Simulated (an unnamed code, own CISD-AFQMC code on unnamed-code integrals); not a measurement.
H3GeN, SMILES `[NH2][GeH]` (excited triplet) (charge 0, multiplicity 3). This triplet is an excited state, 1.86 eV above the relaxed singlet at the level frozen-core CCSD(T)/cc-pVTZ // PBE0-D3(BJ)/def2-TZVP (unnamed code).

Cartesian coordinates (Å):
SMILES: [NH2][GeH]
```xyz
5

N     -0.6704     0.1202    -0.1425
Ge     0.9805    -0.3508     0.5398
H     -1.2842    -0.6452    -0.3869
H     -1.1864     0.8130     0.3831
H      2.1605     0.0628    -0.3934
```
Charge 0, spin multiplicity 3.

Frozen-core correlation energies in cc-pVDZ at a geometry from PBE0-D3(BJ)/def2-TZVP, on an HF energy of -2131.47460 Ha (<S^2> = 2.01). Wave-function levels are from the unnamed code, the walk from an own CISD-AFQMC code on the unnamed code integrals (time step 0.005/Ha, trial state from CCSD amplitudes, largest double 0.03).

| level | correlation energy (mHa) |
|---|---|
| MP2 | -258.6 |
| CCSD | -284.0 |
| CCSD(T) | -292.4 |
| CCSDT(Q) | -293.8 |

What correlation energy does phaseless AFQMC give, and where does it lie among these levels?

-293.2 ± 0.3 mHa (one standard error). AFQMC minus each level: MP2 -34.7 mHa, CCSD -9.2 mHa, CCSD(T) -0.8 mHa, CCSDT(Q) +0.6 mHa.
